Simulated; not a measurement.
Run on VN (Fm-3m, 2 atoms in the cell): relaxation of cell and atoms.

Computed with PBE (plane waves, PAW).

```yaml
crystal:
  lattice:
    - [0.00000, 2.07000, 2.07000]
    - [2.07000, 0.00000, 2.07000]
    - [2.07000, 2.07000, 0.00000]
  atoms:
    - { symbol: V, position: [0.00000, 0.00000, 0.00000] }
    - { symbol: N, position: [0.50000, 0.50000, 0.50000] }
```

Reference input (self-consistent single point, DFT, PBE, plane waves, default PAW files): kpoints.mp_grid.grid = 18 18 18; hamiltonian.xc = pbe; hamiltonian.pseudopotentials = {kind: paw} (the program's default PAW files); scf.occupations.method = gaussian; scf.occupations.width = 0.0073 Ry. This run's input differs from it in these lines:

```diff
@@ -15,2 +15,4 @@
   occupations: { method: gaussian, width: 0.0073 Ry }
+relax:
+  cell: {}
 output:
```

Log, with long lists cut:

```
   [... SCF lines of the steps left out ...]
relax step   1: F+E_penalty+E_count = -3298.35318926 eV  Δ(F+E_penalty+E_count) = +0.000e0 eV  max|allowed force component| = 5.851e-30 eV/Å  Δτ_max = 0.0000 Å  P = -5.186 GPa  Ω = 17.739 Å³  (6 SCF iters, dr2 threshold 1.00e-7 eV, accepted)
relax step   2: F+E_penalty+E_count = -3298.35832591 eV  Δ(F+E_penalty+E_count) = -5.137e-3 eV  max|allowed force component| = 5.719e-30 eV/Å  Δτ_max = 0.0000 Å  P = -1.681 GPa  Ω = 17.536 Å³  energy of the carried Pulay correction = +7.586e-4 eV  [...]
relax step   3: F+E_penalty+E_count = -3298.35917753 eV  Δ(F+E_penalty+E_count) = -8.516e-4 eV  max|allowed force component| = 6.311e-30 eV/Å  Δτ_max = 0.0000 Å  P = +0.046 GPa  Ω = 17.440 Å³  energy of the carried Pulay correction = +1.119e-3 eV  [...]
relax step   4: F+E_penalty+E_count = -3298.35814723 eV  Δ(F+E_penalty+E_count) = +1.030e-3 eV  max|allowed force component| = 4.273e-30 eV/Å  Δτ_max = 0.0000 Å  P = -0.038 GPa  Ω = 17.440 Å³  stress off target by 3.80e-2 GPa  SCF on the basis [...]
basis re-selected at this cell: Δ(F+E_penalty+E_count) = +1.030e-3 eV, ΔP = -0.084 GPa vs the last step
the relaxation is at rest under the 48 symmetry operations that the run kept from its start: a minimum is not shown …
Free energy (F): -3298.358147 eV
Internal energy: -3298.351072 eV  (E = F + TS)
E sigma→0 (E₀):  -3298.354609 eV
Entropy (-TS):   -0.007075 eV (-3.538 meV/atom)
Fermi energy:    18.543013 eV
--- Forces (eV/Å), atoms counted from 1 ---
  atom   1  V     -0.00000000     0.00000000    -0.00000000
   [... lines left out ...]
  cell:  # Å, volume = 17.4404 Å³
    - [-9.622490661341302e-34, 2.0583023150109345, 2.0583023150109345]
    - [2.0583023150109345, -1.2674737931827782e-33, 2.0583023150109345]
    - [2.0583023150109345, 2.0583023150109345, -1.9112621072609338e-33]
  atoms:
    - { symbol: V, position: [1.4575372788340657e-37, -1.7982602790746135e-37, -1.3818210565581895e-37] }
    - { symbol: N, position: [0.5, 0.5, 0.5] }
```

The run converged.  The full log also holds: “iter 4 did not close the SCF: its close was put off for the readings that it lacked (scf_convergence_deferred on its scf_iter line)”.

Summary of the result:
- Free energy E − TS (on the zero of these files) = -3298.3581 eV
- Fermi level (on the code's own zero) = 18.54 eV
- Pressure = -0.04 GPa
- Final cell = a = b = c = 2.9109 Å, α = β = γ = 60.00°
- Final volume per atom = 8.72 Å³
- Relaxation steps = 4

The starting cell has typed, rounded lattice constants, without a prior relaxation at this level. Spin polarisation is off, so a magnetic state, if there is one, cannot be reached. The relaxation keeps the symmetry of its start, so its end need not be a minimum. The program's pressure includes its estimate of the finite-basis (Pulay) stress. Without the estimate this run gives -0.64 GPa.

Keys are those of the program.
